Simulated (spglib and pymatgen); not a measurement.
Space group P2₁2₁2 (No. 18); a = 5.1815 Å, b = 5.4048 Å, c = 9.3547 Å, α = β = γ = 90.00°

| atom | site | symmetry | x | y | z |
|---|---|---|---|---|---|
| Mn | 2a | ..2 | 0.0000 | 0.0000 | 0.4734 |
| Te | 2b | ..2 | 0.0000 | 0.5000 | 0.2569 |
| Mo | 2b | ..2 | 0.5000 | 0.0000 | 0.1939 |
| O | 4c | 1 | 0.2134 | 0.3278 | 0.3913 |
| O | 4c | 1 | 0.7547 | 0.1843 | 0.2937 |
| O | 4c | 1 | 0.3398 | 0.2060 | 0.0822 |

Question: Generate every atomic position in the conventional cell.

Answer: 18 atoms, in fractional coordinates:

```csv
atom,x,y,z
Mn,0.0000,0.0000,0.4734
Mn,0.5000,0.5000,0.5266
Te,0.0000,0.5000,0.2569
Te,0.5000,0.0000,0.7431
Mo,0.0000,0.5000,0.8061
Mo,0.5000,0.0000,0.1939
O,0.2134,0.3278,0.3913
O,0.2866,0.8278,0.6087
O,0.7134,0.1722,0.6087
O,0.7866,0.6722,0.3913
O,0.2453,0.8157,0.2937
O,0.2547,0.3157,0.7063
O,0.7453,0.6843,0.7063
O,0.7547,0.1843,0.2937
O,0.1602,0.7060,0.9178
O,0.3398,0.2060,0.0822
O,0.6602,0.7940,0.0822
O,0.8398,0.2940,0.9178
```

The structure is the DFT-relaxed one (GGA, GGA+U or r2SCAN) of Materials Project entry mp-19090. (spglib and pymatgen; tolerance 0.01 Å.)
